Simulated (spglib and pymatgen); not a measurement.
Rb3Ta2AsS11: one structure

Here is the system:

```
CELL_PARAMETERS angstrom
      7.40142    -6.62985     0.00000
      7.40142     6.62985     0.00000
     -1.46551     0.00000     9.68443
ATOMIC_POSITIONS crystal
  Rb 0.46090 0.30630 0.66020
  Rb 0.30630 0.46090 0.16020
  Rb 0.69970 0.56730 0.33030
  Rb 0.56730 0.69970 0.83030
  Rb 0.09520 0.93320 0.07320
  Rb 0.93320 0.09520 0.57320
  Ta 0.66230 0.20210 0.05350
  Ta 0.20210 0.66230 0.55350
  Ta 0.53810 0.95530 0.23870
  Ta 0.95530 0.53810 0.73870
  As 0.32350 0.00650 0.49680
  As 0.00650 0.32350 0.99680
  S  0.63650 0.21930 0.30390
  S  0.21930 0.63650 0.80390
  S  0.83390 0.23070 0.25320
  S  0.23070 0.83390 0.75320
  S  0.58360 0.41220 0.00140
  S  0.41220 0.58360 0.50140
  S  0.33650 0.12130 0.30720
  S  0.12130 0.33650 0.80720
  S  0.05290 0.55310 0.36220
  S  0.55310 0.05290 0.86220
  S  0.43560 0.77100 0.15100
  S  0.77100 0.43560 0.65100
  S  0.54250 0.91910 0.48700
  S  0.91910 0.54250 0.98700
  S  0.78160 0.88160 0.29330
  S  0.88160 0.78160 0.79330
  S  0.17320 0.85420 0.40420
  S  0.85420 0.17320 0.90420
  S  0.43900 0.09840 0.03070
  S  0.09840 0.43900 0.53070
  S  0.72770 0.92630 0.09150
  S  0.92630 0.72770 0.59150
```

Question: Find the space group, the conventional cell and the occupied Wyckoff positions.

Answer: Monoclinic, point group m, Pearson symbol mS68; the primitive cell holds 34 atoms. Sites, in one of the equivalent choices of origin:

Space group Cc (No. 9); a = 14.803 Å, b = 13.260 Å, c = 9.795 Å, α = 90.00°, β = 98.61°, γ = 90.00°

| atom | site | symmetry | x | y | z |
|---|---|---|---|---|---|
| Rb | 4a | 1 | 0.3836 | 0.0773 | 0.1602 |
| Rb | 4a | 1 | 0.1335 | 0.4338 | 0.3303 |
| Rb | 4a | 1 | 0.0142 | 0.0810 | 0.5732 |
| Ta | 4a | 1 | 0.4322 | 0.2301 | 0.5535 |
| Ta | 4a | 1 | 0.2467 | 0.7086 | 0.2387 |
| As | 4a | 1 | 0.1650 | 0.1585 | 0.9968 |
| S | 4a | 1 | 0.4279 | 0.2086 | 0.8039 |
| S | 4a | 1 | 0.0323 | 0.1984 | 0.2532 |
| S | 4a | 1 | 0.4979 | 0.0857 | 0.5014 |
| S | 4a | 1 | 0.2289 | 0.1076 | 0.8072 |
| S | 4a | 1 | 0.3030 | 0.2501 | 0.3622 |
| S | 4a | 1 | 0.1033 | 0.6677 | 0.1510 |
| S | 4a | 1 | 0.2308 | 0.6883 | 0.4870 |
| S | 4a | 1 | 0.3316 | 0.5500 | 0.2933 |
| S | 4a | 1 | 0.0137 | 0.1595 | 0.9042 |
| S | 4a | 1 | 0.2687 | 0.1703 | 0.5307 |
| S | 4a | 1 | 0.3270 | 0.5993 | 0.0915 |

The structure is the DFT-relaxed one (GGA, GGA+U or r2SCAN) of Materials Project entry mp-1209358. By spglib and pymatgen, symprec 0.01 Å.
